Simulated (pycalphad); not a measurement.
All values are pycalphad results on the COST 507 light-alloy database (1999) (1 atm), not direct measurements. These are 1990s assessments: newer ones move some temperatures and phases. Diffusion is slow at the low end, where real alloys seldom reach equilibrium.

Al-1.03Cu (wt.%): equilibrium cooling sequence

| T (K) | phases above | phases below |
|---|---|---|
| 930.8 | LIQUID | FCC_A1 + LIQUID |
| 906.6 | FCC_A1 + LIQUID | FCC_A1 |
| 638.0 | FCC_A1 | ALCU_THETA + FCC_A1 |

Changes were sought between steps of 25 K, so a narrower field can be missed.

Database names, with the compositions (at.%) that they take in these runs: ALCU_THETA: Al 67 Cu 33. FCC_A1 is fcc.
